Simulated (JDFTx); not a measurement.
| Property | Result |
|---|---|
| surface | ScRu(100), Sc outermost, slab composition Sc3Ru2 |
| bulk | ScRu, Pm-3m, lattice of mp-30867 (not re-optimised) |
| slab | 5 atoms in 5 planes, 1x1, 6.2 Å between the outermost planes |
| in-plane cell | 3.199 × 3.199 Å, 10.23 Å² |
| cell height | 22.4 Å |
| sampling | 6×6×1 k mesh, Fermi smearing 0.01 Ha, no spin polarisation |

Whether this polymorph is the ambient one wasn't checked. Neither spin polarisation nor a larger cell was tried.

Profiles through the double layer of this slab, charged, in SCCS (g09 parameters), water, 1 M NaF; PBE, GBRV ultrasoft potentials, plane waves to 20/100 Ha, a modified build of JDFTx. z is the height above the outermost atoms, φ the plane-averaged electrostatic potential energy of an electron (zero in the bulk liquid), ρ_b the bound charge of solvent and ions, s the cavity shape function (0 in the solid, 1 in the liquid).

| z (Å) | n (e/Å³) | s | φ (eV) | ρ_b (10⁻³ e/Å³) |
|---|---|---|---|---|
| 0.88 | 0.1103 | 0.00 | -2.892 | 0.00 |
| 1.34 | 0.0373 | 0.00 | -1.740 | 0.00 |
| 1.81 | 0.0193 | 0.00 | -0.500 | 0.00 |
| 2.28 | 0.0100 | 0.00 | -0.015 | 0.03 |
| 2.74 | 0.0049 | 0.01 | 0.061 | 2.39 |
| 3.21 | 0.0024 | 0.15 | 0.030 | 3.03 |
| 3.68 | 0.0011 | 0.85 | 0.023 | 1.29 |
| 4.14 | 0.0005 | 1.00 | 0.020 | 0.56 |
| 4.61 | 0.0002 | 1.00 | 0.017 | 0.26 |
| 5.08 | 0.0001 | 1.00 | 0.015 | 0.12 |
| 5.54 | 0.0000 | 1.00 | 0.013 | 0.06 |
| 6.01 | 0.0000 | 1.00 | 0.011 | 0.03 |
| 6.48 | 0.0000 | 1.00 | 0.009 | 0.02 |
| 6.94 | 0.0000 | 1.00 | 0.008 | 0.01 |
| 7.41 | 0.0000 | 1.00 | 0.007 | 0.01 |
| 7.88 | 0.0000 | 1.00 | 0.006 | 0.01 |

Question: Is the electrode positively or negatively charged, and roughly by how much?

Answer: Negatively: σ = -5.8 μC/cm² per face. The liquid's bound charge is of the opposite sign overall, and far from the surface φ decays with the screening length (3.0 Å).
